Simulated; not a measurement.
## A self-consistent single point of Sb (P6_3/mmc, 4 atoms in the cell) with the unnamed code

Method of the run: PBE (plane waves, PAW; the unnamed code).

This input was run:

Input for the unnamed code:
```yaml
crystal:
  lattice:
    - [3.48839900, 0.00000000, 0.00000000]
    - [-1.74420000, 3.02104300, 0.00000000]
    - [0.00000000, 0.00000000, 11.22394800]
  atoms:
    - { symbol: Sb, position: [0.00000000, 0.00000000, 0.00000000] }
    - { symbol: Sb, position: [0.00000000, 0.00000000, 0.50000000] }
    - { symbol: Sb, position: [0.33333300, 0.66666700, 0.25000000] }
    - { symbol: Sb, position: [0.66666700, 0.33333300, 0.75000000] }
kpoints:
  mp_grid:
    grid: [6, 6, 2]
hamiltonian:
  xc: pbe
  pseudopotentials:
    kind: paw
scf:
  occupations:
    method: cold
    width: 0.1 eV
output:
  forces: true
  eigenvalues: true
  stress: true
```

Output, abridged:

```
WARN the atoms were moved onto the symmetric positions of the space group found under crystal.symmetry.tolerance 1.0e-5 (fractional …
WARN basis.ecutwfc = 420 eV, the default
WARN dft: RAYON_NUM_THREADS=1 ignored (pool sized by the plan → 1); use --threads N
Pseudopotentials: kind: paw
Pseudopotential: Sb, paw, valence charge 15
Crystal: 4 atoms, lattice volume = 118.285 Å³
Basis set: ecut = 420 eV, 2299 PW (Γ), exchange–correlation on 48×48×160 points (8 copies of the dense FFT grid, shifted against one another)
Bands: 36, of which v1, the nominal top of the filled ones, is band 30 counted from 1 (29 counted from 0)
Symmetry: 24 space group operations
Space group: P63/mmc (ITA 194), of the structure as read, at distance tolerance 4.9e-5 Å
k-points: 14 of 72
Initial density: superposition of atomic densities (neutral atoms: chi_scale 0, normalization atom), corrected by the library's trained network
Initial wavefunctions: pseudopotential atomic-orbital guess
Eigensolver: davidson
Functional: x = pbe(κ = 0.804, μ = 0.2195149727645171), c = pbe(β = 0.06672455060314922)
SCF iter   1: F=—  HF=-25936.836300 eV  |F-HF|=—  |Δ(HF+E_count)|=         —  Δρ=1.90e-3  dr2=1.63e-2  ethr=1.77e-3  ⟨swp⟩=7.8  Hψ=2095  notcnv=0
all-band conjugate gradients solve this SCF's bands
preconditioner: auto → Kerker (q_TF=auto, 2.436 Å⁻¹)
SCF iter   2: F=—  HF=-25936.831823 eV  |F-HF|=—  |Δ(HF+E_count)|=   4.48e-3  S|Δr|=    0.00e0  Δρ=1.22e-3  dr2=6.93e-3  ethr=2.72e-5  ⟨swp⟩=1.6  Hψ=642  notcnv=0
preconditioner: auto → Resta (q_TF=auto, 2.436 Å⁻¹)
SCF iter   3: F=—  HF=-25936.830652 eV  |F-HF|=—  |Δ(HF+E_count)|=   1.17e-3  S|Δr|=    0.00e0  Δρ=4.32e-4  dr2=1.73e-4  ethr=1.16e-5  ⟨swp⟩=2.0  Hψ=585  notcnv=0
SCF iter   4: F=—  HF=-25936.830558 eV  |F-HF|=—  |Δ(HF+E_count)|=   9.37e-5  S|Δr|=    0.00e0  Δρ=1.72e-4  dr2=3.36e-5  ethr=2.89e-7  ⟨swp⟩=2.0  Hψ=893  notcnv=0
SCF iter   5: F=—  HF=-25936.830545 eV  |F-HF|=—  |Δ(HF+E_count)|=   1.30e-5  S|Δr|=    0.00e0  Δρ=4.97e-5  dr2=2.04e-6  ethr=5.60e-8  ⟨swp⟩=2.0  Hψ=896  notcnv=0
SCF iter   6: F=—  HF=-25936.830544 eV  |F-HF|=—  |Δ(HF+E_count)|=   8.86e-7  S|Δr|=    0.00e0  Δρ=1.50e-5  dr2=1.84e-7  ethr=3.40e-9  ⟨swp⟩=2.0  Hψ=755  notcnv=0
SCF iter   7: F=-25936.830544 eV  HF=-25936.830544 eV  |F-HF|=1.08e-9  |Δ(HF+E_count)|=   1.01e-7  S|Δr|=    0.00e0  Δρ=1.18e-6  dr2=2.11e-9  ethr=1.67e-10  ⟨swp⟩=7.3  Hψ=1981  notcnv=0
SCF 1 converged in 7 iterations: F = -25936.830544 eV  dr2 = 2.11e-9
SCF converged after 7 iterations
Stability not checked (fill_not_monotonic)
Free energy (F): -25936.830544 eV
Harris-Foulkes:  -25936.830544 eV  (|F-HF|=1.08e-9)
Internal energy: -25936.834001 eV  (E = F + TS)
E sigma→0 (E₀):  -25936.831696 eV
Entropy (-TS):   0.003457 eV (0.864 meV/atom)
Fermi energy:    10.052576 eV
--- Per-component energies (eV) ---
  E_band       = -658.679736
  E_kinetic    = 820.584852
  E_local      = -6030.845993  (includes V_loc(G=0)·N_el)
  E_nonlocal   = 1444.141229
  E_hartree    = 2728.882775
  E_xc         = -551.523323
  E_vxc        = -381.768706  (∫ρ·V_xc dr)
  E_paw        = -18296.183363  (= ΣΔE_a)
  E_vpaw       = -1968.557827  (= ΣTr[D̂ρ^β])
  E_aug_tail   = -0.000006  (compensation charges beyond the density's cutoff)
  E_ewald      = -6051.890171
  E_smearing   = 0.003457  (= −TS)
  E_closure    = 0.000000  (closes the sum)
  Σ components = -25936.830544   (vs F -25936.830544, Δ=0.00e0)
--- Forces (eV/Å), atoms counted from 1 ---
  atom   1  Sb     0.00000000     0.00000000    -0.00000000
   [... zero for the other atoms too ...]
  max |Σ_I F_I| component: 4.63e-18 eV/Å
--- Stress (GPa, compression-positive) ---
       -5.250160       0.000000       0.000000
        0.000000      -5.250160      -0.000000
        0.000000      -0.000000      -0.685113
  P = ⅓ Tr σ = -3.7285 GPa (-37.285 kbar)
  The stress holds the Pulay correction. Without it, at fixed plane waves, as pw.x and ABINIT print it: P = -3.7608 GPa
--- Band table (eV; the first three rows and the last of 14) ---
  k-point 0: bands = ["-19.1135", "-19.1135", "-19.1123", "-19.1123", "-19.0875", "-19.0871", "-19.0691", "-19.0691", "-19.0681", "-19.0681", "-19.0043", "-19.0043", "-19.0025", "-19.0025", "-18.9999", "-18.9999", "-18.9762", "-18.9762", "-18.9711", [...]
  k-point 1: bands = ["-19.1129", "-19.1129", "-19.1129", "-19.1129", "-19.0873", "-19.0873", "-19.0686", "-19.0686", "-19.0686", "-19.0686", "-19.0043", "-19.0043", "-19.0013", "-19.0013", "-19.0013", "-19.0013", "-18.9735", "-18.9735", "-18.9735", [...]
  k-point 2: bands = ["-19.1146", "-19.1141", "-19.1016", "-19.1005", "-19.0815", "-19.0807", "-19.0743", "-19.0737", "-19.0714", "-19.0685", "-19.0058", "-19.0044", "-18.9948", "-18.9920", "-18.9907", "-18.9890", "-18.9796", "-18.9772", "-18.9768", [...]
  k-point 13: bands = ["-19.0903", "-19.0903", "-19.0873", "-19.0873", "-19.0860", "-19.0860", "-19.0794", "-19.0794", "-19.0641", "-19.0641", "-18.9862", "-18.9862", "-18.9856", "-18.9856", "-18.9771", "-18.9771", "-18.9757", "-18.9757", [...]
```

The run converged in 7 iterations.

The starting cell was generated: these elements placed on a structure prototype, without a prior relaxation; it need not be a known phase or ordering of this composition. Its lattice was rescaled by a random factor within 2.5 % of one. Spin-orbit coupling is off. With a pressure of about -4 GPa the cell is away from its equilibrium volume at this level. The unnamed code's pressure includes its estimate of the finite-basis (Pulay) stress.
